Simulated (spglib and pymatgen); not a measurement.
# Zn$_{2}$GaCuSe$_{4}$: a form to analyse

```
CELL_PARAMETERS angstrom
     -2.85330     2.85330     5.68208
      2.85330    -2.85330     5.68208
      2.85330     2.85330    -5.68208
ATOMIC_POSITIONS crystal
  Zn 0.75000 0.25000 0.50000
  Zn 0.25000 0.75000 0.50000
  Ga 0.50000 0.50000 0.00000
  Cu 0.00000 0.00000 0.00000
  Se 0.12590 0.12590 0.49750
  Se 0.87410 0.37160 0.00000
  Se 0.62840 0.62840 0.50250
  Se 0.37160 0.87410 0.00000
```

Q: Write the same structure as an XYZ file.

A: 
```xyz
8
Lattice="-2.8533 2.8533 5.6821 2.8533 -2.8533 5.6821 2.8533 2.8533 -5.6821" Properties=species:S:1:pos:R:3 pbc="T T T"
Zn     0.0000     2.8533     2.8410
Zn     2.8533     0.0000     2.8410
Ga     0.0000     0.0000     5.6821
Cu     0.0000     0.0000     0.0000
Se     1.4195     1.4195    -1.3961
Se     1.4195     4.2871     1.3961
Se     1.4338     1.4338     4.2860
Se     4.2871     1.4195     1.3961
```

Structure: Materials Project mp-1215542, relaxed with DFT. Analysis: spglib and pymatgen, 0.01 Å.
